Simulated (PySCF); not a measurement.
Gas-phase reaction: 2 InCl + H2 ⇌ InH + InHCl2

Method: PySCF energies plus ideal-gas RRHO corrections (1 bar). † marks an energy on the PBE0/def2-TZVP geometry and frequencies; other levels use their own. MP2 and CCSD(T) freeze the core. All species are closed-shell singlets. In: scalar-relativistic def2 core potential, no spin-orbit coupling. InH, InHCl2: computed as isolated molecules; such fragments, hydroxides, amides, oligomers or adducts are transient or little studied in the gas. MP2 isn't extrapolated to the basis-set limit; its ΔH°(298 K) is 129.2 kJ in def2-SVP and 169.1 kJ in def2-TZVPP. CCSD(T) isn't extrapolated to the basis-set limit; its ΔH°(298 K) is 133.9 kJ in def2-SVP and 149.7 kJ in def2-TZVPP. The harmonic model lacks anharmonicity and excited electronic states, which grow with temperature; levels with a mode under 35 cm⁻¹ are left out. Soft modes under 120 cm⁻¹ make the harmonic entropy rough for InHCl2.

```
level               ΔE electronic, kJ  ΔH°(298 K), kJ  ΔS°(298 K), J/K  ΔG°(1600 K), kJ
------------------  -----------------  --------------  ---------------  ---------------
CCSD(T)/def2-SVP†                 138             134             -106              300
M06-2X/def2-TZVP†                 164             160             -106              326
MP2/def2-TZVPP†                   173             169             -106              336
PBE/def2-TZVP†                    175             171             -106              337
PBE0/def2-QZVP†                   157             153             -106              320
PBE0/def2-SVP†                    154             150             -106              316
PBE0/def2-TZVP                    157             153             -106              320
r2SCAN/def2-TZVP†                 159             155             -106              322
LDA/def2-TZVP†                    140             136             -106              303
ωB97M-V/def2-TZVP†                148             144             -106              310
ωB97X-V/def2-TZVP†                141             137             -106              303
```
ΔH° is lowest at CCSD(T)/def2-SVP† and highest at PBE/def2-TZVP†. No reference value is set beside these.
